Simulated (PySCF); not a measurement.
Gas-phase reaction: 2 GeCl₂ + GeHF₃ + 4 GeH₃ → 3 GeH₃F + 4 GeHCl

Energies from PySCF (xtb for GFN2), thermal terms from the rigid-rotor harmonic-oscillator model, ideal gas at 1 bar. † marks an energy on the PBE0/def2-TZVP geometry and frequencies; other levels use their own. 6-31G* has spherical d functions here. Open shells (unrestricted): GeH₃ (multiplicity 2); the rest are closed-shell singlets. GFN2 has no spin-polarisation term. Ge: all electrons, no relativistic terms. GeHF₃, GeH₃, GeHCl: computed as isolated molecules; such fragments, hydroxides, amides, oligomers or adducts are transient or little studied in the gas.

M06-2X/def2-TZVP† gives ΔH°(298 K) = -111 kJ.

### Question
What do ωB97X-V/def2-TZVP†, GFN2-xTB, HF/6-31G* give?

### Answer
ωB97X-V/def2-TZVP†: -158 kJ; GFN2-xTB: -495 kJ; HF/6-31G*: -45 kJ. For scale, ΔH°(298 K) is -111 kJ at this level, -152 kJ at ωB97M-V/def2-TZVP†, and runs from -495 to -43 kJ over the 20 levels computed.
